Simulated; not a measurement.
Input for the program: U-wB97X-V/def2-TZVPP on H4Si2 (SMILES [SiH2]=[SiH2]), 2S+1 = 3, a spin state set in the input, which need not be the lowest, at the other state's geometry.

Input for the program:
```yaml
crystal:
  periodic: [false, false, false]
  atoms:
    - {symbol: Si, position_ang: [-1.06324955, -0.03368643, 0.18321606]}
    - {symbol: Si, position_ang: [1.06324955, 0.03368643, -0.18321606]}
    - {symbol: H, position_ang: [-1.87855913, 1.17243647, -0.07377181]}
    - {symbol: H, position_ang: [-1.80226870, -1.28606454, -0.08306329]}
    - {symbol: H, position_ang: [1.87855913, -1.17243647, 0.07377181]}
    - {symbol: H, position_ang: [1.80226870, 1.28606454, 0.08306329]}
basis:
  gaussian:
    orbitals: def2-TZVPP
hamiltonian:
  xc: {name: wB97X-V}
magnetization: {spin_polarized: true, initial_magnetization: 2}
```

Predict the final total energy.

-581.1727 hartree.

How many basis functions does it have, and what does it roughly cost on one machine?

140 functions; around 14 core-seconds (rough).
